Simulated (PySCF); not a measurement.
Gas-phase reaction: 3 WOCl4 + 2 O3 ⇌ 3 WO3 + 6 Cl2

Energies from PySCF (xtb for GFN2), thermal terms from the rigid-rotor harmonic-oscillator model, ideal gas at 1 bar. † marks an energy on the PBE0/def2-TZVP geometry and frequencies; other levels use their own. MP2 freezes the core. All species are closed-shell singlets. W: scalar-relativistic def2 core potential, no spin-orbit coupling. MP2 isn't extrapolated to the basis-set limit. Strong static correlation: O3.

```json
[
 {"level": "GFN2-xTB", "ΔH°(298 K), kJ": "1129"},
 {"level": "M06-2X/def2-TZVP†", "ΔH°(298 K), kJ": "516"},
 {"level": "MP2/def2-SVP†", "ΔH°(298 K), kJ": "___"},
 {"level": "PBE/def2-SVP", "ΔH°(298 K), kJ": "___"},
 {"level": "PBE/def2-TZVP†", "ΔH°(298 K), kJ": "616"},
 {"level": "PBE0/def2-TZVP", "ΔH°(298 K), kJ": "___"},
 {"level": "ωB97X-V/def2-TZVP†", "ΔH°(298 K), kJ": "607"}
]
```

**Question.** Some entries are withheld; supply them.

**Answer.** 
- MP2/def2-SVP†, ΔH°(298 K), kJ: 670
- PBE/def2-SVP, ΔH°(298 K), kJ: 762
- PBE0/def2-TZVP, ΔH°(298 K), kJ: 610
